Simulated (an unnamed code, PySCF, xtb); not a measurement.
Reaction (SMILES): CCCS + 3 [H][H] (H2) → 3 C (CH4) + S (H2S)
Geometries: B3LYP-D3(BJ)/def2-TZVP minima from the unnamed code, one conformer each, not searched for the lowest.

Property: energy of full hydrogenation (enthalpy at 298 K, with B3LYP-D3(BJ) rigid-rotor harmonic-oscillator terms from PySCF), in kcal/mol. Cores are frozen in the correlated levels unless marked. No spin-orbit coupling. Non-relativistic. CBS marks a two-point X^-3 extrapolation of the correlation energy; Hartree-Fock from the larger set. The bracket is a focal-point correction in the basis named.

| level | program | energy of full hydrogenation (kcal/mol) |
|---|---|---|
| GFN1-xTB | xtb | -71.1 |
| HF/6-31G | unnamed code | -55.9 |

Question: Estimate the value at RI-MP2/CBS(aug-cc-pV(T+d)Z,aug-cc-pV(Q+d)Z)+[CCSD(T)-MP2]/aug-cc-pV(T+d)Z as computed with the unnamed code.

Answer: -41.6 kcal/mol
